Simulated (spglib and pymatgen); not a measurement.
# Li₂ZnCl₄: a form to analyse

```
CELL_PARAMETERS angstrom
      0.00000     5.14246     5.14246
      5.14246     0.00000     5.14246
      5.14246     5.14246     0.00000
ATOMIC_POSITIONS crystal
  Li 0.62500 0.62500 0.12500
  Li 0.62500 0.12500 0.62500
  Li 0.62500 0.62500 0.62500
  Li 0.12500 0.62500 0.62500
  Zn 0.00000 0.00000 0.00000
  Zn 0.25000 0.25000 0.25000
  Cl 0.86516 0.37828 0.37828
  Cl 0.87172 0.87172 0.38484
  Cl 0.37828 0.86516 0.37828
  Cl 0.87172 0.87172 0.87172
  Cl 0.37828 0.37828 0.37828
  Cl 0.87172 0.38484 0.87172
  Cl 0.37828 0.37828 0.86516
  Cl 0.38484 0.87172 0.87172
```

Compute the reciprocal basis b1, b2, b3 (a_i·b_j = 2π δ_ij).

rows in 1/Å:
```
-0.6109   0.6109   0.6109
 0.6109  -0.6109   0.6109
 0.6109   0.6109  -0.6109
```

Zone volume 0.9120 Å⁻³.

Reduce the Γ-centred 8×8×8 Monkhorst–Pack mesh by symmetry and time reversal: how many points are left?

29 of 512.

Structure: Materials Project mp-22961, relaxed with DFT. By spglib and pymatgen, symprec 0.01 Å.
